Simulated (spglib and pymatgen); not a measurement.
# Ba2NdTlCu2O7 structure problem

Input:

```xyz
13
Lattice="3.9290 0.0000 0.0000 0.0000 12.8817 0.0000 0.0000 0.0000 3.9482" Properties=species:S:1:pos:R:3 pbc="T T T"
Ba     1.9645    10.2396     1.9893
Ba     1.9645     2.6420     1.9893
Nd     1.9645     6.4408     1.9746
Tl     0.0000     0.0000     0.2700
Cu     0.0000     8.1917     0.0004
Cu     0.0000     4.6900     0.0004
O      1.9645     7.9765     0.0054
O      1.9645     4.9052     0.0054
O      0.0000     7.9839     1.9739
O      0.0000     4.8977     1.9739
O      0.0000    10.7364     3.9174
O      0.0000     2.1453     3.9174
O      1.9645     0.0000     1.5333
```

Problem. Reduce this cell to its standard setting and name the space group.

Solution. Orthorhombic, point group mm2, Pearson symbol oP13; the primitive cell holds 13 atoms. Sites, in one of the equivalent choices of origin:

Space group Pmm2 (No. 25); a = 3.929 Å, b = 12.882 Å, c = 3.948 Å, α = β = γ = 90.00°

```tsv
atom	site	symmetry	x	y	z
Ba	2h	m..	0.5000	0.2051	0.5038
Nd	1d	mm2	0.5000	0.5000	0.5001
Tl	1a	mm2	0.0000	0.0000	0.0684
Cu	2g	m..	0.0000	0.3641	0.0001
O	2h	m..	0.5000	0.3808	0.0014
O	2g	m..	0.0000	0.3802	0.5000
O	2g	m..	0.0000	0.1665	0.9922
O	1c	mm2	0.5000	0.0000	0.3884
```

Structure: Materials Project mp-1228402, relaxed with DFT. Analysis: spglib and pymatgen, 0.01 Å.
